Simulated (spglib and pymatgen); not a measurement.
Simulated powder pattern, Co Kα, λ = 1.79026 Å (kinematic, ideal powder, no thermal factors, no anomalous dispersion; the 14 strongest lines at most, above 1 %, up to 2θ = 90°):

| 2θ (°) | I/Imax (%) |
|---|---|
| 36.36 | 25 |
| 42.28 | 100 |
| 42.41 | 22 |
| 57.07 | 14 |
| 65.43 | 19 |
| 77.23 | 3.1 |
| 77.50 | 19 |
| 81.05 | 17 |
| 81.14 | 22 |

Problem. To which candidate does the pattern belong?
(A) TbS, Fm-3m (No. 225), a = b = c = 5.5369 Å, α = β = γ = 90.00°
(B) HgTe, F-43m (No. 216), a = b = c = 6.5800 Å, α = β = γ = 90.00°
(C) TbHg3, P6₃/mmc (No. 194), a = b = 6.6248 Å, c = 4.9494 Å, α = β = 90.00°, γ = 120.00°
(D) HgSe, F-43m (No. 216), a = b = c = 6.1927 Å, α = β = γ = 90.00°

Solution. C, TbHg3, P6₃/mmc (No. 194), a = b = 6.6248 Å, c = 4.9494 Å, α = β = 90.00°, γ = 120.00°

Other candidates: TbS, DFT-relaxed, Materials Project mp-1610; HgTe, DFT-relaxed, Materials Project mp-2730; HgSe, DFT-relaxed, Materials Project mp-820.

The structure is the DFT-relaxed one (GGA, GGA+U or r2SCAN) of Materials Project entry mp-867288. Analysis: spglib and pymatgen, 0.01 Å.
